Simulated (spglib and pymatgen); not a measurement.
**K2Ta4O11: one structure**

```cif
data_K12O66Ta24
_chemical_formula_sum 'K12 Ta24 O66'
_space_group_name_H-M_alt 'R-3c :H'
_space_group_IT_number 167
_space_group_name_Hall '-R 3 2"c'
_cell_length_a 6.29251
_cell_length_b 6.29251
_cell_length_c 37.00303
_cell_angle_alpha 90.000
_cell_angle_beta 90.000
_cell_angle_gamma 120.000
loop_
_atom_site_label
_atom_site_type_symbol
_atom_site_symmetry_multiplicity
_atom_site_Wyckoff_symbol
_atom_site_fract_x
_atom_site_fract_y
_atom_site_fract_z
_atom_site_occupancy
K1 K 12 c 0.00000 0.00000 0.17400 1
Ta1 Ta 6 b 0.00000 0.00000 0.00000 1
Ta2 Ta 18 e 0.36523 0.36523 0.25000 1
O1 O 36 f 0.03799 0.27144 0.03160 1
O2 O 12 c 0.00000 0.00000 0.09361 1
O3 O 18 e 0.24518 0.24517 0.75000 1
```

Q: Compute the powder pattern for Fe Kα radiation (λ = 1.93735 Å).

A: Simulated powder pattern, Fe Kα, λ = 1.93735 Å (kinematic, ideal powder, no thermal factors, no anomalous dispersion; the 30 strongest lines at most, above 1 %, up to 2θ = 90°):

| 2θ (°) | I/Imax (%) | hkl |
|---|---|---|
| 18.07 | 47 | (0006) |
| 21.36 | 44 | (0 1 -1 2) |
| 23.81 | 7.8 | (1 0 -1 4) |
| 36.62 | 53 | (0 0 0 12) |
| 36.89 | 13 | (1 0 -1 10) |
| 37.05 | 100 | (1 1 -2 3) |
| 40.44 | 94 | (1 1 -2 6) |
| 43.51 | 9.8 | (0 2 -2 4) |
| 45.62 | 36 | (1 1 -2 9) |
| 48.74 | 5.2 | (2 0 -2 8) |
| 56.20 | 6.5 | (2 1 -3 1) |
| 56.23 | 5.3 | (0 0 0 18) |
| 56.48 | 3.0 | (1 2 -3 2) |
| 58.44 | 6.5 | (1 2 -3 5) |
| 59.87 | 25 | (1 1 -2 15) |
| 64.45 | 35 | (3 0 -3 0) |
| 65.13 | 4.6 | (2 1 -3 10) |
| 66.65 | 5.1 | (0 2 -2 16) |
| 67.55 | 6.3 | (3 0 -3 6)+(0 3 -3 6) |
| 68.51 | 25 | (1 1 -2 18) |
| 70.97 | 3.0 | (2 1 -3 13) |
| 76.47 | 37 | (0 3 -3 12)+(3 0 -3 12) |
| 76.74 | 11 | (2 2 -4 3) |
| 77.85 | 7.1 | (0 0 0 24) |
| 78.11 | 14 | (1 1 -2 21) |
| 78.91 | 13 | (2 2 -4 6) |
| 79.80 | 3.2 | (1 3 -4 1) |
| 80.04 | 6.0 | (3 1 -4 2) |
| 82.49 | 9.5 | (2 2 -4 9) |
| 87.63 | 5.3 | (1 3 -4 10) |

Coordinates from mp-1195471 of the Materials Project (computed, not measured). (spglib and pymatgen; tolerance 0.01 Å.)
